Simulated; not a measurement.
# GaN (honeycomb monolayer): the gap under strain at three levels, part 3 of 4

Aim: how the gap of GaN (honeycomb monolayer) follows strain, by a semilocal functional, a hybrid and G0W0.

A semilocal functional, HSE06 and G0W0, plane waves, PAW. Known limits of the many-body steps: not at the basis limit; coarse mesh for a sheet; no spin-orbit coupling; bindings not settled in the k mesh.

So far. Step 15 (Biaxial in xy -0.5 %: PBE+SOC): The gap is that of PBE. Step 16 (Biaxial in xy -0.5 %: HSE06): The gap stands +1.25 eV against PBE.

### Step 17. Uniaxial along x -0.5 %: PBE

This step: DFT, PBE, plane waves, PAW; PAW set soft_1.

The cell differs from the one that the last finished run ended in (b 3.196 → 3.208 Å).

input.yaml

```yaml
crystal:
  lattice:
    - [3.1960995615, 0.0, 0.0]
    - [-1.5980497807, 2.7818124756, 0.0]
    - [0.0, 0.0, 23.2]
  atoms:
    - { symbol: Ga, position: [0.3336816269, 0.6673632537, 0.5] }
    - { symbol: "N", position: [0.6663183731, 0.3326367463, 0.5] }
  periodic: [true, true, false]
kpoints:
  mp_grid: { grid: [9, 9, 1] }
  band_path:
    path: [[0.0, 0.0, 0.0], [0.5, 0.0, 0.0], [0.3333333333, 0.3333333333, 0.0]]
    npoints: 1
hamiltonian:
  xc: pbe
  pseudopotentials: { kind: paw, paw: { folder: soft_1 } }
scf:
  occupations: { method: fermi_dirac, width: 0.02 }
  n_extra_bands: 4
output:
  eigenvalues: true
  write_density: true
  write_potential: true
  elf: true
  volumetric_format: npy
```

Launch:

```console
$ dft run input.yaml --threads 4 --pin off --max-ram 17510MiB --backend cpu --events-out ev --progress --plain --runs-dir out
```

Numbers of over 12 decimals in the logs are rounded to 6 here.

The program printed:

```text
[...]
Crystal: 2 atoms, lattice volume = 206.270 Å³
Basis set: ecut = 420 eV, 4061 PW (Γ)
Bands: 13, of which v1, the nominal top of the filled ones, is band 9 counted from 1 (8 counted from 0)
Symmetry: 4 space group operations
[...]
k-points: 25 of 81 (time reversal used)
[...]
k-point 0: bands = [... 5 lower, -17.7400, -7.8817, -5.5955, -5.5474, -3.0915, -0.5205 (-0.5242°), -0.1296, 0.6291]
  k-point 1: bands = [... 5 lower, -17.6745, -7.6877, -6.6016, -5.7922, -2.3811, -0.3548 (-0.3573°), 0.1768, 0.8227]
  k-point 2: bands = [... 5 lower, -17.4604, -8.3700, -7.1430, -6.3594, -1.3337, 0.0015 (0.0011°), 0.9539, 1.3638]
  k-point 24: bands = [... 5 lower, -16.7720, -10.2541, -8.2111, -5.9938, -0.0047, 0.6426, 2.7555, 2.9074]
  ° read free of the cell's end (the report's vacuum.weakly_bound_levels)
[key lines of the parts left out:]
SCF converged after 9 iterations
Free energy (F): -4167.210792 eV
Fermi energy:    -4.184454 eV
```

Elapsed: 3.4 s, on 4 threads of Arm Neoverse V1, shared host; peak memory 0.45 GiB.

Numbers from this step:

| Quantity | Value |
| --- | --- |
| gap | 2.200 eV |
| valence top at | K |
| conduction bottom at | Γ |
| least direct gap | 2.456 eV |
| ionisation potential (top face) | 5.291 eV |
| electron affinity (top face) | 3.092 eV |

The gap is indirect, with the least direct gap 0.26 eV higher.

### Step 18. Uniaxial along x -0.5 %: G0W0

This step: G0W0 on PBE, plane waves, PAW; PAW set soft_1.

input.yaml, the sections that differ from step 17:

```yaml
kpoints:
  mp_grid: { grid: [6, 6, 1] }
scf:
  occupations: { method: fixed }
gw:
  n_empty_bands: 218
  ecut_chi: 60.0
  qp_bands: [v2, c2]
  qp_kpoints: band_edges
  screening: { model: contour_deformation }
# crystal, hamiltonian: as in step 17
# output: removed
```

The program printed:

```text
[...]
Crystal: 2 atoms, lattice volume = 206.270 Å³
Basis set: ecut = 420 eV, 4061 PW (Γ)
Bands: 13, of which v1, the nominal top of the filled ones, is band 9 counted from 1 (8 counted from 0)
Symmetry: 4 space group operations
[...]
k-points: 13 of 36 (time reversal used)
[...]
9    11      2.1523    -9.4607    -4.3242   -15.2653  0.7355     3.7736     3.6327  root ?
[...]
12     8     -8.3088   -21.2803     3.5072   -16.8304  0.7246    -9.2863    -9.2515  root
    12     9     -5.6721   -20.3048     3.1474   -16.2461  0.7343    -6.6111    -6.5834  root
    12    10     -0.2098    -5.6141    -3.2200    -9.8220  0.7900     0.8091     0.7782  root
    12    11      0.9510    -8.4818    -3.6437   -13.4302  0.7674     2.3263     2.2557  root
[key lines of the parts left out:]
SCF converged after 9 iterations
Free energy (F): -4167.206966 eV
Fermi energy:    -5.286160 eV
```

The job ended after 76 s (4 threads; peak memory 1.4 GiB; 4.9 min of CPU time).

Numbers from this step:

```
bands summed                                 : 227
plane waves in the screening matrix          : 205
G0W0 gap on the mesh                         : 4.090 eV
k of the valence top                         : 0.3333, 0.3333, 0
k of the conduction bottom                   : 0, 0, 0
starting gap on the mesh                     : 2.198 eV
least direct G0W0 gap on the computed points : 4.319 eV
```

The gap on the mesh goes from 2.20 eV to 4.09 eV, a correction of +1.89 eV. Between the two edge states, bare exchange in place of the xc potential would open the gap by 7.85 eV, and correlation takes back 5.96 eV.

### Step 19. Uniaxial along x -0.5 %: excitons

This step: Bethe-Salpeter equation with static RPA screening on PBE, plane waves, PAW; PAW set soft_1.

input.yaml, the sections that differ from step 18:

```yaml
kpoints:
  mp_grid: { grid: [9, 9, 1] }
gw:
  n_empty_bands: 96
  ecut_chi: 90
  qp_bands: [v1, c1]
  qp_kpoints: []
  bse:
    transition_bands: [v2, c2]
    qp_source: scissors
    spin: singlet
    broadening: 0.05
    e_max: 7
    de: 0.05
    n_excitons: 12
    scissors: 1.866
# crystal, hamiltonian, scf: as in step 18
```

The program printed:

```text
[...]
Crystal: 2 atoms, lattice volume = 206.270 Å³
Basis set: ecut = 420 eV, 4061 PW (Γ)
Bands: 13, of which v1, the nominal top of the filled ones, is band 9 counted from 1 (8 counted from 0)
Symmetry: 4 space group operations
[...]
k-points: 25 of 81 (time reversal used)
[...]
k-point 24: bands = [... 5 lower, -16.7721, -10.2541, -8.2111, -5.9938, -0.0046, 0.6426, 2.7556, 2.9075]
  ° read free of the cell's end (the report's vacuum.weakly_bound_levels)
--- G₀W₀: static screening alone, 81 q-points, 96 empty bands' worth ---
[...]
no quasiparticle row is asked (gw.qp_kpoints: []): no self-energy is formed
[...]
direct gap over the transition bands E_g = 4.3220 eV
[...]
solver: dense (324 poles)
[...]
[key lines of the parts left out:]
SCF converged after 9 iterations
Free energy (F): -4167.210792 eV
Fermi energy:    -5.291246 eV
```

Wall time 63 s (4 threads); peak memory 0.82 GiB; 4 min of CPU time.

Numbers from this step:

```
lowest singlet exciton                                         : 2.986 eV
binding of the lowest state below the direct gap               : 1.336 eV
first strong exciton (over a fiftieth of the strongest listed) : 2.986 eV
direct gap of the transition levels                            : 4.322 eV
transitions in the window                                      : 324
```

The lowest singlet stands at 2.986 eV, 1.336 eV under the least direct gap on its mesh.

### Step 20. Uniaxial along x -0.5 %: PBE+SOC

This step: DFT, PBE with spin-orbit coupling, plane waves, PAW; PAW set soft_1.

input.yaml

```yaml
crystal:
  lattice:
    - [3.1960995615, 0.0, 0.0]
    - [-1.5980497807, 2.7818124756, 0.0]
    - [0.0, 0.0, 23.2]
  atoms:
    - { symbol: Ga, position: [0.3336816269, 0.6673632537, 0.5] }
    - { symbol: "N", position: [0.6663183731, 0.3326367463, 0.5] }
  periodic: [true, true, false]
kpoints:
  mp_grid: { grid: [9, 9, 1] }
  band_path:
    path: [[0.0, 0.0, 0.0], [0.5, 0.0, 0.0], [0.3333333333, 0.3333333333, 0.0]]
    npoints: 1
hamiltonian:
  xc: pbe
  pseudopotentials: { kind: paw_fr, paw: { folder: soft_1 } }
scf:
  occupations: { method: fermi_dirac, width: 0.02 }
  n_extra_bands: 8
magnetization:
  noncollinear: true
  spin_orbit: true
output:
  eigenvalues: true
```

The program printed:

```text
[...]
Crystal: 2 atoms, lattice volume = 206.270 Å³
Basis set: ecut = 420 eV, 4061 PW (Γ)
Bands: 26, of which v1, the nominal top of the filled ones, is band 18 counted from 1 (17 counted from 0)
Symmetry: 4 space group operations + 4 with time reversal
[...]
k-points: 25 of 81 (time reversal used)
Projection manifold: j_resolved (fully-relativistic pseudo-atomic orbitals)
[...]
k-point 1: bands = [... 14 lower, -6.6018, -6.6018, -5.7924, -5.7924, -2.3811, -2.3811, -0.3548 (-0.3574°), -0.3548 (-0.3574°), ... 4 higher]
  k-point 2: bands = [... 14 lower, -7.1437, -7.1437, -6.3597, -6.3597, -1.3337, -1.3337, 0.0013 (0.0009°), 0.0013 (0.0009°), ... 4 higher]
  k-point 24: bands = [... 14 lower, -8.2428, -8.1813, -5.9957, -5.9922, -0.0064, -0.0060, 0.6404, 0.6453, ... 4 higher]
  ° read free of the cell's end (the report's vacuum.weakly_bound_levels)
[key lines of the parts left out:]
SCF converged after 8 iterations
Magnetization: |M| = 0.0000 μB,  M = (+0.0000, +0.0000, +0.0000) μB
Free energy (F): -4167.291293 eV
Fermi energy:    -4.184174 eV
```

Wall time 15 s (4 threads); peak memory 0.9 GiB.

This step gave:

```yaml
gap: 2.196 eV
valence_top_at: K
conduction_bottom_at: Γ
least_direct_gap: 2.456 eV
ionisation_potential_top_face: 5.288 eV
electron_affinity_top_face: 3.091 eV
```

The gap is that of PBE.

### Step 21. Uniaxial along x -0.5 %: HSE06

This step: DFT, HSE06, plane waves, PAW; PAW set soft_1.

input.yaml, the sections that differ from step 20:

```yaml
kpoints:
  mp_grid: { grid: [6, 6, 1] }
  band_path:
    path: [[0.0, 0.0, 0.0], [0.5, 0.0, 0.0], [0.3333333333, 0.3333333333, 0.0]]
    npoints: 1
hamiltonian:
  xc: hse06
  pseudopotentials: { kind: paw, paw: { folder: soft_1 } }
scf:
  occupations: { method: fixed }
  n_extra_bands: 4
# crystal, output: as in step 20
# magnetization: removed
```

The program printed:

```text
[...]
Crystal: 2 atoms, lattice volume = 206.270 Å³
Basis set: ecut = 420 eV, 4061 PW (Γ)
Bands: 13, of which v1, the nominal top of the filled ones, is band 9 counted from 1 (8 counted from 0)
Symmetry: 4 space group operations
[...]
k-points: 13 of 36 (time reversal used)
[...]
--- Band table (eV; the first three rows and the last of 13) ---
  k-point 0: bands = [... 5 lower, -20.2273, -8.7497, -6.2574, -6.2098, -2.5492, -0.3327, 0.0416, 0.7299]
  k-point 1: bands = [... 5 lower, -20.0206, -8.2880, -8.1941, -6.7483, -1.3677, 0.0778, 0.7064, 1.1752]
  k-point 2: bands = [... 5 lower, -19.3697, -11.0331, -7.6851, -7.1436, 0.1661, 0.5088, 2.1363, 2.3757]
  k-point 12: bands = [... 5 lower, -18.7920, -11.8505, -9.1385, -6.3999, 0.3626, 1.6839, 3.4232, 3.7447]
  the weakly bound empty levels are not read free of the cell's end (exact_exchange)
[key lines of the parts left out:]
Free energy (F): -4167.596082 eV
Fermi energy:    -5.998468 eV
```

The job ended after 38 s (4 threads; peak memory 2.9 GiB; 2.4 min of CPU time).

Numbers from this step:

| Quantity | Value |
| --- | --- |
| gap | 3.449 eV |
| valence top at | K |
| conduction bottom at | Γ |
| least direct gap | 3.661 eV |
| ionisation potential (top face) | 5.998 eV |
| electron affinity (top face) | 2.549 eV |

The gap stands +1.25 eV against PBE.

### Step 22. Uniaxial along y -1.0 %: PBE

This step: DFT, PBE, plane waves, PAW; PAW set soft_1.

The cell differs from the one that the last finished run ended in (a 3.196 → 3.212 Å, b 3.208 → 3.188 Å, γ 119.9 → 120.2°).

input.yaml

```yaml
crystal:
  lattice:
    - [3.2121603633, 0.0, 0.0]
    - [-1.6060801816, 2.7539943509, 0.0]
    - [0.0, 0.0, 23.2]
  atoms:
    - { symbol: Ga, position: [0.3326252779, 0.6652505558, 0.5] }
    - { symbol: "N", position: [0.6673747221, 0.3347494442, 0.5] }
  periodic: [true, true, false]
kpoints:
  mp_grid: { grid: [9, 9, 1] }
  band_path:
    path: [[0.0, 0.0, 0.0], [0.5, 0.0, 0.0], [0.3333333333, 0.3333333333, 0.0]]
    npoints: 1
hamiltonian:
  xc: pbe
  pseudopotentials: { kind: paw, paw: { folder: soft_1 } }
scf:
  occupations: { method: fermi_dirac, width: 0.02 }
  n_extra_bands: 4
output:
  eigenvalues: true
```

The program printed:

```text
[...]
Crystal: 2 atoms, lattice volume = 205.233 Å³
Basis set: ecut = 420 eV, 4037 PW (Γ)
Bands: 13, of which v1, the nominal top of the filled ones, is band 9 counted from 1 (8 counted from 0)
Symmetry: 4 space group operations
[...]
k-points: 25 of 81 (time reversal used)
[...]
k-point 0: bands = [... 5 lower, -17.7233, -7.9020, -5.5977, -5.5024, -3.0456, -0.5170 (-0.5208°), -0.1185, 0.6318]
  k-point 1: bands = [... 5 lower, -17.6553, -7.7039, -6.5058, -5.8511, -2.3455, -0.3457 (-0.3483°), 0.1902, 0.8308]
  k-point 2: bands = [... 5 lower, -17.4328, -8.2784, -7.1481, -6.4373, -1.3174, 0.0303 (0.0298°), 0.9664, 1.3891]
  k-point 24: bands = [... 5 lower, -16.7848, -10.2680, -8.1853, -6.0141, -0.0053, 0.6823, 2.7969, 2.8844]
  ° read free of the cell's end (the report's vacuum.weakly_bound_levels)
[key lines of the parts left out:]
SCF converged after 9 iterations
Free energy (F): -4167.207944 eV
Fermi energy:    -4.160013 eV
```

Elapsed: 2.6 s, on 4 threads; peak memory 0.43 GiB.

Numbers from this step:

```
gap                             : 2.243 eV
valence top at                  : K
conduction bottom at            : Γ
least direct gap                : 2.457 eV
ionisation potential (top face) : 5.288 eV
electron affinity (top face)    : 3.046 eV
```

The gap is indirect, with the least direct gap 0.21 eV higher.

### Step 23. Uniaxial along y -1.0 %: G0W0

This step: G0W0 on PBE, plane waves, PAW; PAW set soft_1.

input.yaml, the sections that differ from step 22:

```yaml
kpoints:
  mp_grid: { grid: [6, 6, 1] }
scf:
  occupations: { method: fixed }
gw:
  n_empty_bands: 218
  ecut_chi: 60.0
  qp_bands: [v2, c2]
  qp_kpoints: band_edges
  screening: { model: contour_deformation }
# crystal, hamiltonian: as in step 22
# output: removed
```

The program printed:

```text
[...]
Crystal: 2 atoms, lattice volume = 205.233 Å³
Basis set: ecut = 420 eV, 4037 PW (Γ)
Bands: 13, of which v1, the nominal top of the filled ones, is band 9 counted from 1 (8 counted from 0)
Symmetry: 4 space group operations
[...]
k-points: 13 of 36 (time reversal used)
[...]
9    11      2.2120    -9.4266    -4.3121   -15.2224  0.7378     3.8370     3.6957  root ?
[...]
12     8     -8.2760   -21.3697     3.5264   -16.8896  0.7258    -9.2649    -9.2297  root
    12     9     -5.6872   -20.3146     3.1387   -16.2502  0.7358    -6.6410    -6.6129  root
    12    10     -0.2156    -5.6371    -3.2041    -9.8364  0.7916     0.8104     0.7797  root
    12    11      1.0360    -8.2460    -3.5945   -13.1293  0.7702     2.3929     2.3247  root
[key lines of the parts left out:]
SCF converged after 9 iterations
Free energy (F): -4167.204172 eV
Fermi energy:    -5.283266 eV
```

The job ended after 63 s (4 threads; peak memory 1.4 GiB; 4 min of CPU time).

This step gave:

```yaml
bands_summed: 227
plane_waves_in_the_screening_matrix: 197
g0w0_gap_on_the_mesh: 4.143 eV
k_of_the_valence_top: 0.3333, 0.3333, 0
k_of_the_conduction_bottom: 0, 0, 0
starting_gap_on_the_mesh: 2.241 eV
least_direct_g0w0_gap_on_the_computed_points: 4.331 eV
```

The gap on the mesh goes from 2.24 eV to 4.14 eV, a correction of +1.90 eV. Between the two edge states, bare exchange in place of the xc potential would open the gap by 7.84 eV, and correlation takes back 5.94 eV.

### Step 24. Uniaxial along y -1.0 %: excitons

This step: Bethe-Salpeter equation with static RPA screening on PBE, plane waves, PAW; PAW set soft_1.

input.yaml, the sections that differ from step 23:

```yaml
kpoints:
  mp_grid: { grid: [9, 9, 1] }
gw:
  n_empty_bands: 96
  ecut_chi: 90
  qp_bands: [v1, c1]
  qp_kpoints: []
  bse:
    transition_bands: [v2, c2]
    qp_source: scissors
    spin: singlet
    broadening: 0.05
    e_max: 7
    de: 0.05
    n_excitons: 12
    scissors: 1.877
# crystal, hamiltonian, scf: as in step 23
```

The program printed:

```text
[...]
Crystal: 2 atoms, lattice volume = 205.233 Å³
Basis set: ecut = 420 eV, 4037 PW (Γ)
Bands: 13, of which v1, the nominal top of the filled ones, is band 9 counted from 1 (8 counted from 0)
Symmetry: 4 space group operations
[...]
k-points: 25 of 81 (time reversal used)
[...]
k-point 24: bands = [... 5 lower, -16.7848, -10.2680, -8.1852, -6.0140, -0.0052, 0.6824, 2.7969, 2.8844]
  ° read free of the cell's end (the report's vacuum.weakly_bound_levels)
--- G₀W₀: static screening alone, 81 q-points, 96 empty bands' worth ---
[...]
no quasiparticle row is asked (gw.qp_kpoints: []): no self-energy is formed
[...]
direct gap over the transition bands E_g = 4.3338 eV
[...]
solver: dense (324 poles)
[...]
[key lines of the parts left out:]
SCF converged after 9 iterations
Free energy (F): -4167.207944 eV
Fermi energy:    -5.288193 eV
```

It took 54 s on 4 threads; peak memory 0.82 GiB.

This step gave:

| Property | Result |
| --- | --- |
| lowest singlet exciton | 2.990 eV |
| binding of the lowest state below the direct gap | 1.343 eV |
| first strong exciton (over a fiftieth of the strongest listed) | 2.990 eV |
| direct gap of the transition levels | 4.334 eV |
| transitions in the window | 324 |

The lowest singlet stands at 2.990 eV, 1.343 eV under the least direct gap on its mesh.

(Part 3 of 4 ends here.)

[Paths, hosts, dates, memory and timing lines, banners, echoed tables and standing remarks are left out of the program output.]

[Logs are printed without paths, hosts, clocks, repeated set-up lines and the standing remarks that a program may print on its own settings, such as how far it seeks lower states.]

[Runs of the session that timed out or met a known fault of the program may be left out.]

[Cells called generated may have been cut or substituted from an entry of the Crystallography Open Database or the Materials Project.]

[Hosts, paths, dates, database ids (printed as entryN), source tags and the programs' standing remarks are cut or masked in the printed files.]
